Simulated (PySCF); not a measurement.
Gas-phase reaction: 4 C₃H₄ (cyclic) + 4 C₂H₆ → 5 C₄H₈ (isobutene)

Energies from PySCF, thermal terms from the rigid-rotor harmonic-oscillator model, ideal gas at 1 bar. Table values come from the NASA 1993 polynomials. † marks an energy on the PBE0/def2-TZVP geometry and frequencies. MP2 freezes the core. All species are closed-shell singlets. MP2 isn't extrapolated to the basis-set limit. The table's entry may be an old estimate for C₃H₄ (cyclic) (not checked at source).

HF/def2-TZVP† gives ΔH°(298 K) = -863.0 kJ.

Q: What does MP2/def2-TZVPP† give, and where does the table lie?

A: MP2/def2-TZVPP†: -869.8 kJ. Table: -858.5 kJ.
